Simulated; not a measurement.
Worked example: relaxation of cell and atoms of SrTe (Fm-3m, 2 atoms in the cell).

Computed with PBE, PAW files (plane waves).

The change in words: atoms on their sites; basis.ecutwfc: 420 eV → 630 eV; relax: default → cell and atoms. Reference geometry:
```
SrTe
1.0
    0.00000     3.33999     3.33999
    3.33999     0.00000     3.33999
    3.33999     3.33999     0.00000
Sr Te
1 1
Direct
  0.00749   0.00749   0.99251
  0.50000   0.50000   0.50000
```

Reference input (self-consistent single point, DFT, PBE, plane waves, PAW files): basis.ecutwfc = 420 eV; kpoints.mp_grid.grid = 7 7 7; hamiltonian.xc = pbe; hamiltonian.pseudopotentials = {kind: paw} (the program's default PAW files); scf.occupations.method = fermi_dirac; scf.occupations.width = 0.05 eV. This run's input differs from it in these lines:

Input for the program:
```diff
@@ -7,6 +7,6 @@
   atoms:
-    - { symbol: Sr, position: [0.007485, 0.007485, -0.007485] }
+    - { symbol: Sr, position: [0.000000, 0.000000, 0.000000] }
     - { symbol: Te, position: [0.500000, 0.500000, 0.500000] }
 basis:
-  ecutwfc: 420.0
+  ecutwfc: 630.0
 kpoints:
@@ -23,2 +23,4 @@
     width: 0.05
+relax:
+  cell: {}
 output:
```

Log, with long lists cut:

```
   [... SCF lines of the steps left out ...]
relax step   1: F+E_penalty+E_count = -10527.79406915 eV  Δ(F+E_penalty+E_count) = +0.000e0 eV  max|allowed force component| = 1.933e-29 eV/Å  Δτ_max = 0.0000 Å  P = +0.584 GPa  Ω = 74.519 Å³  (7 SCF iters, dr2 threshold 1.00e-7 eV, accepted)
relax step   2: F+E_penalty+E_count = -10527.79640499 eV  Δ(F+E_penalty+E_count) = -2.336e-3 eV  max|allowed force component| = 4.602e-30 eV/Å  Δτ_max = 0.0000 Å  P = -0.020 GPa  Ω = 75.872 Å³  energy of the carried Pulay correction = -1.014e-5 eV  [...]
relax step   3: F+E_penalty+E_count = -10527.79641554 eV  Δ(F+E_penalty+E_count) = -1.055e-5 eV  max|allowed force component| = 4.799e-30 eV/Å  Δτ_max = 0.0000 Å  P = -0.020 GPa  Ω = 75.872 Å³  stress off target by 1.95e-2 GPa  SCF on the basis [...]
basis re-selected at this cell: Δ(F+E_penalty+E_count) = -1.055e-5 eV, ΔP = +0.000 GPa vs the last step
the relaxation is at rest under the 48 symmetry operations that the run kept from its start: a minimum is not shown …
Stability not checked: this state was not tested for a lower state beside it, because too few of the mixer's solves of this state at the end of the SCF gave a …
Free energy (F): -10527.796416 eV
Internal energy: -10527.796416 eV  (E = F + TS)
   [... lines left out ...]
Fermi energy:    7.329074 eV
   [... lines left out ...]
to start a new deck from the relaxed geometry:
  cell:  # Å, volume = 75.8725 Å³
    - [-5.095372032895589e-35, 3.360093571253235, 3.360093571253235]
    - [3.360093571253235, 3.8215290246716934e-35, 3.360093571253235]
    - [3.360093571253235, 3.360093571253235, 3.8215290246716934e-35]
  atoms:
    - { symbol: Sr, position: [1.5016340059426607e-36, -1.651797406536927e-36, -1.651797406536927e-36] }
    - { symbol: Te, position: [0.5, 0.5, 0.5] }
```

The run converged. 

Summary of the result:
- Free energy E − TS (on the zero of these files) = -10527.7964 eV
- Gap on the k-point mesh = 1.84 eV
- Pressure = -0.02 GPa
- Final cell = a = 4.7519 Å, b = 4.7519 Å, c = 4.7519 Å, α = 60.00°, β = 60.00°, γ = 60.00°
- Final volume per atom = 37.94 Å³
- Relaxation steps = 3

The starting cell has typed, rounded lattice constants, without a prior relaxation at this level. Its lattice was rescaled by up to half a per cent. Spin-orbit coupling is off. The relaxation keeps the symmetry of its start, so its end need not be a minimum. The program's pressure includes its estimate of the finite-basis (Pulay) stress.
